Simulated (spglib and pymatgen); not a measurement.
Space group P2₁/c (No. 14); a = 9.839 Å, b = 8.714 Å, c = 13.989 Å, α = γ = 90.00°, β = 90.09°

```tsv
atom	site	symmetry	x	y	z
Rb	4e	1	0.4934	0.4628	0.1706
Ba	4e	1	0.0003	0.4749	0.1773
Ba	4e	1	0.2519	0.9278	0.0077
Br	4e	1	0.4598	0.3319	0.4061
Br	4e	1	0.2190	0.1702	0.1855
Br	4e	1	0.7675	0.1971	0.2184
Br	4e	1	0.2235	0.5436	0.0023
Br	4e	1	0.0403	0.3372	0.4007
```

Problem. Generate every atomic position in the conventional cell.

Solution. 32 atoms, in fractional coordinates:

```csv
atom,x,y,z
Rb,0.4934,0.0372,0.6706
Rb,0.4934,0.4628,0.1706
Rb,0.5066,0.5372,0.8294
Rb,0.5066,0.9628,0.3294
Ba,0.0003,0.0251,0.6773
Ba,0.0003,0.4749,0.1773
Ba,0.9997,0.5251,0.8227
Ba,0.9997,0.9749,0.3227
Ba,0.2519,0.5722,0.5077
Ba,0.2519,0.9278,0.0077
Ba,0.7481,0.0722,0.9923
Ba,0.7481,0.4278,0.4923
Br,0.4598,0.1681,0.9061
Br,0.4598,0.3319,0.4061
Br,0.5402,0.6681,0.5939
Br,0.5402,0.8319,0.0939
Br,0.2190,0.1702,0.1855
Br,0.2190,0.3298,0.6855
Br,0.7810,0.6702,0.3145
Br,0.7810,0.8298,0.8145
Br,0.2325,0.6971,0.2816
Br,0.2325,0.8029,0.7816
Br,0.7675,0.1971,0.2184
Br,0.7675,0.3029,0.7184
Br,0.2235,0.5436,0.0023
Br,0.2235,0.9564,0.5023
Br,0.7765,0.0436,0.4977
Br,0.7765,0.4564,0.9977
Br,0.0403,0.1628,0.9007
Br,0.0403,0.3372,0.4007
Br,0.9597,0.6628,0.5993
Br,0.9597,0.8372,0.0993
```

The structure is the DFT-relaxed one (GGA, GGA+U or r2SCAN) of Materials Project entry mp-1209437. Analysis: spglib and pymatgen, 0.01 Å.
